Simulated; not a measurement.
The density of states at the Fermi level in a series of structures.

Cell A: LaC2 (I4/mmm), 3 atoms in the cell, k-point mesh 10×10×10 on the run's own vectors.
```
LaC2
1.0
    3.95076     0.00000     0.00000
    0.00000     3.95076     0.00000
   -1.97538    -1.97538     3.28857
La C
1 2
Cartesian
  0.00000   0.00000   0.00000
  0.00000   0.00000   2.64122
  1.97538   1.97538   0.64735
```

Cell B: YC2 (I4/mmm), 3 atoms in the cell; this is a cell whose start was taken from, or built on, an entry of a structure database, and that this text hasn't matched to a measured one, k-point mesh 12×12×12 on the run's own vectors.
```yaml
crystal:
  lattice:
    - [3.67876, 0.00000, 0.00000]
    - [0.00000, 3.67876, 0.00000]
    - [-1.83938, -1.83938, 3.09556]
  atoms:
    - { symbol: Y, position: [0.00000, 0.00000, 0.00000] }
    - { symbol: C, position: [0.39497, 0.39497, 0.78993] }
    - { symbol: C, position: [0.60503, 0.60503, 0.21007] }
```

All numbers come from an electronic-structure code, plane waves with PAW, its PAW set soft_1, cutoff 500 eV. The structures are at rest with PBE; other levels are single points on them. Neutral cells; Fermi-Dirac smearing of at most 0.05 eV in the solids, energies taken to zero width. The lattices are those relaxed with PBE, so at other levels the solids can be strained. The runs are scalar-relativistic, without spin-orbit coupling. A dispersion term ran beside these levels; it doesn't touch the electrons. Both spins, broadened by a Gaussian of 0.2 eV on the run's mesh.

Problem. Give the density of states at the Fermi level (states/eV per atom) at the level r2SCAN, cell by cell.

Solution. 
```
system  r2SCAN
------  ------
A         0.32
B         0.26
```

With r2SCAN the value of A exceeds that of B by 0.06 states/eV per atom.
